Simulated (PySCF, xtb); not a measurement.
C2H2, SMILES C=[C] (connectivity only; charge and spin as stated), neutral, multiplicity 1.

GFN2-xTB (xtb 6.7.1) at its own geometry gives an orbital gap of 2.49 eV and a dipole moment of 2.90 D.

Coordinates come from a PBE0-D3(BJ)/def2-TZVPD optimisation. The isomer is the one that the SMILES or the coordinates give; other isomers of the formula were not compared.

Problem. What does PBE/def2-TZVPD (PySCF) give? (The exact figures need the calculation; the answer reports its results.)

Solution. gap 2.97 eV (levels -6.96 and -4.00 eV), dipole 2.58 D.
